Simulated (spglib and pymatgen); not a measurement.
Space group Fm-3m (No. 225); a = 8.2896 Å, b = 8.2896 Å, c = 8.2896 Å, α = 90.00°, β = 90.00°, γ = 90.00°

| atom | site | symmetry | x | y | z |
|---|---|---|---|---|---|
| K | 8c | -43m | 0.2500 | 0.2500 | 0.2500 |
| Li | 4b | m-3m | 0.5000 | 0.5000 | 0.5000 |
| Sc | 4a | m-3m | 0.0000 | 0.0000 | 0.0000 |
| F | 24e | 4m.m | 0.0000 | 0.0000 | 0.2456 |

Task: What layers does a cut along (111) meet, and what is the surface unit cell?

Result: Surface mesh 5.862 Å × 5.862 Å, angle 120.0°, area 29.76 Å². The stacking repeats (up to a lateral shift) every 4.786 Å. Layers (atoms within 0.1 Å grouped), per mesh:

| layer | height (Å) | atoms | formal charge | gap to next (Å) |
|---|---|---|---|---|
| 1 | 0.00 | Li | +1 | 1.21 |
| 2 | 1.21 | K F3 | -2 | 1.18 |
| 3 | 2.39 | Sc | +3 | 1.18 |
| 4 | 3.57 | F3 K | -2 | 1.21 |

With formal charges K +1, Li +1, Sc +3, F -1: every repeat unit of whole layers carries a dipole, Tasker type III (polar); the ideal cut needs charge compensation.

The structure is the DFT-relaxed one (GGA, GGA+U or r2SCAN) of Materials Project entry mp-1111110. By spglib and pymatgen, symprec 0.01 Å.
